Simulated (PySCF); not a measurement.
C18H14N2O2, SMILES N1(C(/C(=C2/C(=O)N(c3ccccc32)C)c2c1cccc2)=O)C.

The structure is a stationary point at B3LYP-D3(BJ)/def2-SVP.

Two levels are set side by side: PBE/def2-SVP (PySCF) and ωB97X/def2-SVP (PySCF). Same geometry, gas phase. Differences are taken from unrounded values.

```csv
quantity,ωB97X
orbital gap (eV),7.04
highest occupied level (eV),-8.02
lowest empty level (eV),-0.98
dipole moment (D),0.30
```

**Question.** What does PBE give, and how far is it from ωB97X? (An estimate is asked for; the answer gives what the named calculation found.)

**Answer.** 
| quantity | PBE | PBE minus ωB97X |
|---|---|---|
| orbital gap (eV) | 1.70 | -5.34 |
| highest occupied level (eV) | -5.11 | 2.90 |
| lowest empty level (eV) | -3.41 | -2.43 |
| dipole moment (D) | 0.24 | -0.06 |

PBE's occupied levels lie high since its potential decays too fast outside the molecule; exact exchange lowers them and widens the gap. Differences between two approximate levels are no errors against the true value.

Rough cost on one machine, each run with all the roots and properties that it gave: ωB97X against PBE within a factor of 2.
